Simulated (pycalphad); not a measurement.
## Effect of Zn content in Al-Zn-Sn

CALPHAD calculation (pycalphad, COST 507 light-alloy database (1999)), 1 atm. These are 1990s assessments: newer ones move some temperatures and phases. Phase fractions are per mole of atoms.

```csv
alloy,liquidus (K),first solid,solidus (K),phases at 460 K
Al-1.999Zn-2.264Sn (wt.%),927,FCC_A1,496,"FCC_A1 0.99, BCT_A5 0.01"
Al-2.993Zn-2.25Sn (wt.%),925,FCC_A1,493,"FCC_A1 0.99, BCT_A5 0.01"
Al-3.952Zn-2.237Sn (wt.%),[?],FCC_A1,[?],"FCC_A1 0.99, BCT_A5 0.01"
Al-5.861Zn-2.212Sn (wt.%),920,FCC_A1,486,"FCC_A1 0.99, BCT_A5 0.01"
```

**Question.** Some entries are withheld; supply them.

**Answer.** 
- Al-3.952Zn-2.237Sn (wt.%), liquidus (K): 924
- Al-3.952Zn-2.237Sn (wt.%), solidus (K): 491

FCC_A1 is fcc; BCT_A5 is bct (Sn).
